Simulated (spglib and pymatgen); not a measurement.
Dy(GaFe)₆ in Immm

Space group Immm (No. 71); a = 5.030 Å, b = 8.524 Å, c = 8.718 Å, α = β = γ = 90.00°

| atom | site | symmetry | x | y | z |
|---|---|---|---|---|---|
| Dy | 2a | mmm | 0.0000 | 0.0000 | 0.0000 |
| Ga | 4g | m2m | 0.0000 | 0.3346 | 0.0000 |
| Ga | 4i | mm2 | 0.0000 | 0.0000 | 0.3431 |
| Ga | 4j | mm2 | 0.5000 | 0.0000 | 0.1806 |
| Fe | 4h | m2m | 0.5000 | 0.2457 | 0.0000 |
| Fe | 8k | -1 | 0.2500 | 0.2500 | 0.2500 |

Question: What layers does a cut along (110) meet, and what is the surface unit cell?

Answer: Surface mesh 6.595 Å × 6.595 Å, angle 97.3°, area 43.14 Å². The stacking repeats (up to a lateral shift) every 4.332 Å. Layers (atoms within 0.1 Å grouped), per mesh:

| layer | height (Å) | atoms | gap to next (Å) |
|---|---|---|---|
| 1 | 0.00 | Dy Fe2 Ga2 | 1.10 |
| 2 | 1.10 | Fe | 0.35 |
| 3 | 1.45 | Ga | 0.72 |
| 4 | 2.17 | Fe2 Ga2 | 0.72 |
| 5 | 2.88 | Ga | 0.35 |
| 6 | 3.23 | Fe | 1.10 |

Coordinates from mp-1104284 of the Materials Project (computed, not measured). (spglib and pymatgen; tolerance 0.01 Å.)
